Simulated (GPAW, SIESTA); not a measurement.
A GPAW input for a self-consistent single point of MgC₂ (P1, 6 atoms in the cell) (DFT PBEsol, plane waves, GPAW PAW datasets PBEsol (made by gpaw-setup)):

```python
from ase import Atoms
from ase.units import GPa
from gpaw import GPAW

atoms = Atoms(['Mg', 'Mg', 'C', 'C', 'C', 'C'],
              cell=[[3.871764, 0.000000, 0.000000],
                    [0.000000, 3.871764, 0.000000],
                    [0.000000, 0.000000, 4.887348]],
              positions=[[1.959930, 1.937260, 0.022751],
                         [0.119943, 0.004236, 2.467925],
                         [3.384015, 3.382776, -0.054005],
                         [0.405145, 0.458572, 0.021671],
                         [2.334790, 1.555373, 2.419868],
                         [1.475587, 2.341198, 2.452808]],
              pbc=True)

calc = GPAW(mode={'name': 'pw', 'ecut': 900},
            xc='PBEsol',
            kpts={'size': (6, 6, 5), 'gamma': True},
            occupations={'name': 'fermi-dirac', 'width': 0.02},
            nbands=-6,
            convergence={'density': 1e-05, 'bands': -4},
            symmetry={'symmorphic': False, 'tolerance': 0.0005},
            maxiter=120)

atoms.calc = calc

energy = atoms.get_potential_energy()
print('Energy (eV):', round(energy, 6))
forces = atoms.get_forces()
print('Forces (eV/Ang):')
print(forces.round(5))
stress = atoms.get_stress()
print('Stress (GPa, Voigt):', (stress / GPa).round(4))
```

Task: Write the same calculation as an input for SIESTA.

Result: This is the input that was run; spellings and numerical settings could be chosen otherwise.

```
# files in the folder: Mg.psml C.psml (PseudoDojo PBEsol standard)
SystemName  MgC2
SystemLabel mgc2

NumberOfAtoms                6
NumberOfSpecies              2
%block ChemicalSpeciesLabel
  1 12 Mg
  2 6 C
%endblock ChemicalSpeciesLabel
LatticeConstant              1.0 Ang
%block LatticeVectors
     3.871764000    0.000000000    0.000000000
     0.000000000    3.871764000    0.000000000
     0.000000000    0.000000000    4.887348000
%endblock LatticeVectors
AtomicCoordinatesFormat      Fractional
%block AtomicCoordinatesAndAtomicSpecies
     0.506211000    0.500356000    0.004655000  1
     0.030979000    0.001094000    0.504962000  1
     0.874024000    0.873704000   -0.011050000  2
     0.104641000    0.118440000    0.004434000  2
     0.603030000    0.401722000    0.495129000  2
     0.381115000    0.604685000    0.501869000  2
%endblock AtomicCoordinatesAndAtomicSpecies

XC.functional                GGA
XC.authors                   PBEsol
PAO.BasisSize                DZP
PAO.EnergyShift              0.005 Ry
MeshCutoff                   400 Ry
%block kgrid.MonkhorstPack
    6   0   0  0.0
    0   6   0  0.0
    0   0   5  0.0
%endblock kgrid.MonkhorstPack
OccupationFunction           FD
ElectronicTemperature        20.0 meV

MaxSCFIterations             150
SCF.Mixer.Method             Broyden
SCF.Mixer.Weight             0.2
SCF.Mixer.History            8
SCF.DM.Tolerance             1.0E-04
Diag.ParallelOverK           true
WriteForces                  true
```

Basis, cutoffs, solver keys and any potentials are the target program's own. This input uses DFT, GGA PBEsol, numerical atomic orbitals DZP, PseudoDojo PBEsol standard norm-conserving potentials (rewritten from UPF to PSML).

The starting cell comes from a database of computed structures (which also holds hypothetical and non-ambient phases and stackings), without a prior relaxation at this level. Its atoms were displaced at random from the sites of space group no. 136. For this run, on top of that: lattice scaled by 0.98.
